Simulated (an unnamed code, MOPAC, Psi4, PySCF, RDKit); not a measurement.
Dimer: H2O (SMILES O) (first 3 atoms) with C3H8O (SMILES CC(C)O); geometry from B3LYP-D3(BJ)/def2-TZVP, rigid monomers moved along the line of their centres of mass till H3···O7 is 1.72 Å.
(charge 0, multiplicity 1):
```
atom    x (Å)    y (Å)   z (Å)
----  -------  -------  ------
O     -0.5100  -0.2500  0.8198
H     -0.8964   0.4894  0.3410
H     -0.8404  -0.1695  1.7318
C      0.9946  -1.1939  3.7365
C      0.0864  -0.0216  4.0748
C      0.6570   1.3114  3.6308
O     -1.1926  -0.1581  3.4166
H      1.9570  -1.0906  4.2416
H      1.1669  -1.2408  2.6601
H      0.5515  -2.1399  4.0586
H     -0.0906   0.0049  5.1568
H     -0.0350   2.1206  3.8660
H      0.8363   1.3041  2.5544
H      1.6026   1.5053  4.1389
H     -1.5812  -1.0029  3.6706
```

```tsv
level	interaction energy (kJ/mol)	cost
MMFF94	-19.7	-
PM3	-12.1	-
PM7	-34.8	-
HF/STO-3G (no counterpoise)	-24.2	-
HF/6-31G*	-10.2	-
HF/6-31G* (no counterpoise)	-20.5	-
PBE/def2-TZVPPD	-20.2	×1
PBE-D3(BJ)/def2-TZVPPD	-26.0	×1
B3LYP/6-31G* (no counterpoise)	-34.9	-
PBE0/def2-TZVPPD	-21.1	×2
PBE0-D4/def2-TZVPPD	-25.9	×2
MP2/aug-cc-pVDZ	-19.5	-
CCSD(T)/aug-cc-pVDZ	-18.5	×80
SAPT0/jun-cc-pV(D+d)Z	-23.6	-
```

The rows run from -34.9 (B3LYP/6-31G* (no counterpoise)) to -10.2 kJ/mol (HF/6-31G*). The dispersion term adds -5.8 in PBE-D3(BJ), -4.7 in PBE0-D4.

Monomers are frozen at their geometry in the pair; levels with a basis set take the counterpoise correction. Rows marked so take none.

Cores are frozen in the correlated methods. Rows in 6-31G*, STO-3G carry no dispersion term and start afresh at each structure (6-31G* with six Cartesian d functions). The state reached by PM3, PM7 isn't checked; PM7 holds dispersion and hydrogen-bond terms.

Programs: unnamed code; MOPAC for PM3, PM7 (differences of heats of formation); Psi4 for SAPT; PySCF for 6-31G* rows, STO-3G rows, the dispersion terms; RDKit for the force fields.

Costs are rough ratios of core time to PBE/def2-TZVPPD (about 10 s over the structures, on one shared machine); a dash marks a level with no comparable run of its own.
